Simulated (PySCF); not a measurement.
C$_{3}$H$_{12}$BN, charge -1, doublet, at the geometry of the source list (a state made from the parent by changing its charge; the spin is typed, not shown lowest) (in this run its highest filled SCF level lies above zero, so its values depend strongly on the basis, on diffuse functions most of all); PySCF with M062X/6-31G.

PySCF was given this input:
```python
from pyscf import gto, scf, dft

mol = gto.M(
    atom='''
B     0.73750000    1.03520000    0.98470000
H     1.90450000    0.92400000    0.77220000
H     0.32390000    2.11630000    0.70250000
H     0.44290000    0.70950000    2.09220000
C     0.28370000    0.31700000   -1.41040000
N    -0.02000000   -0.02810000   -0.02680000
C    -1.46080000    0.04080000    0.18640000
C     0.44840000   -1.38070000    0.25100000
H    -0.19710000   -0.37960000   -2.10670000
H     1.36090000    0.29130000   -1.56150000
H    -0.06310000    1.32760000   -1.61550000
H    -1.68590000   -0.21350000    1.22000000
H    -1.99290000   -0.64740000   -0.48030000
H    -1.80510000    1.05680000    0.00480000
H    -0.04610000   -2.11190000   -0.39860000
H     1.52390000   -1.43000000    0.09490000
H     0.24530000   -1.62730000    1.29110000
''',
    basis='6-31g',
    charge=-1,
    spin=1,
    verbose=4,
)

mf = dft.UKS(mol)
mf.xc = 'm062x'
mf.init_guess = 'vsap'
mf.kernel()
```

What does PySCF print? Leave out banner, timings and long lists.


```
PySCF version 2.14.0

[INPUT] verbose = 4
[INPUT] num. atoms = 17
[INPUT] num. electrons = 43
[INPUT] charge = -1
[INPUT] spin (= nelec alpha-beta = 2S) = 1
[INPUT] symmetry False subgroup None
[INPUT] Mole.unit = angstrom
[INPUT] Symbol           X                Y                Z      unit          X                Y                Z       unit  Magmom
[...]
nuclear repulsion = 203.414053024147
number of shells = 49
number of NR pGTOs = 158
number of NR cGTOs = 69
basis = 6-31g
ecp = {}

******** <class 'pyscf.dft.uks.UKS'> ********
method = UKS
initial guess = vsap
damping factor = 0
level_shift factor = 0
DIIS = <class 'pyscf.scf.diis.CDIIS'>
diis_start_cycle = 1
diis_space = 8
diis_damp = 0
SCF conv_tol = 1e-09
SCF conv_tol_grad = None
SCF max_cycles = 50
direct_scf = True
direct_scf_tol = 1e-13
number electrons alpha = 22  beta = 21
XC library pyscf.dft.libxc version 7.1.2
    S. Lehtola, C. Steigemann, M. J. T. Oliveira, and M. A. L. Marques,  SoftwareX 7, 1–5 (2018)
XC functionals = m062x
    Y. Zhao and D. G. Truhlar,  Theor. Chem. Acc. 120, 215 (2008)
    Y. Zhao and D. G. Truhlar,  Theor. Chem. Acc. 120, 215 (2008)
radial grids:
    Treutler-Ahlrichs [JCP 102, 346 (1995); DOI:10.1063/1.469408] (M4) radial grids

becke partition: Becke, JCP 88, 2547 (1988); DOI:10.1063/1.454033
pruning grids: <function nwchem_prune>
grids dens level: 3
symmetrized grids: False
atomic radii adjust function: <function treutler_atomic_radii_adjust>
small_rho_cutoff = 0
Set gradient conv threshold to 3.16228e-05
tot grids = 188000

init E= -197.497873352684

cycle= 1 E= -192.652211726068  delta_E= 4.85  |g|= 3.35  |ddm|= 24.3

cycle= 2 E= -185.037758943973  delta_E= 7.61  |g|= 4.57  |ddm|= 24.4
cycle= 3 E= -200.55694498768  delta_E= -15.5  |g|= 0.691  |ddm|= 7.07
cycle= 4 E= -200.704913288759  delta_E= -0.148  |g|= 0.51  |ddm|=  2.7
cycle= 5 E= -200.832541896369  delta_E= -0.128  |g|= 0.0769  |ddm|= 1.02
cycle= 6 E= -200.837479683777  delta_E= -0.00494  |g|= 0.017  |ddm|= 0.965
cycle= 7 E= -200.838056987608  delta_E= -0.000577  |g|= 0.0112  |ddm|= 0.423
cycle= 8 E= -200.838300928909  delta_E= -0.000244  |g|= 0.00581  |ddm|= 0.259
cycle= 9 E= -200.838472948697  delta_E= -0.000172  |g|= 0.00163  |ddm|= 0.351
cycle= 10 E= -200.838499889626  delta_E= -2.69e-05  |g|= 0.000816  |ddm|= 0.173
cycle= 11 E= -200.83850137775  delta_E= -1.49e-06  |g|= 0.000399  |ddm|= 0.021
cycle= 12 E= -200.838502205274  delta_E= -8.28e-07  |g|= 0.000118  |ddm|= 0.0239
cycle= 13 E= -200.838502312416  delta_E= -1.07e-07  |g|= 5.64e-05  |ddm|= 0.00876
cycle= 14 E= -200.838502336134  delta_E= -2.37e-08  |g|= 2.05e-05  |ddm|= 0.00515
cycle= 15 E= -200.838502337797  delta_E= -1.66e-09  |g|= 8.16e-06  |ddm|= 0.00142
cycle= 16 E= -200.83850233797  delta_E= -1.72e-10  |g|= 2.78e-06  |ddm|= 0.000291
Extra cycle  E= -200.83850233798  delta_E= -1.06e-11  |g|= 1.97e-06  |ddm|= 5.76e-05
converged SCF energy = -200.83850233798  <S^2> = 0.75114559  2S+1 = 2.0011453
```
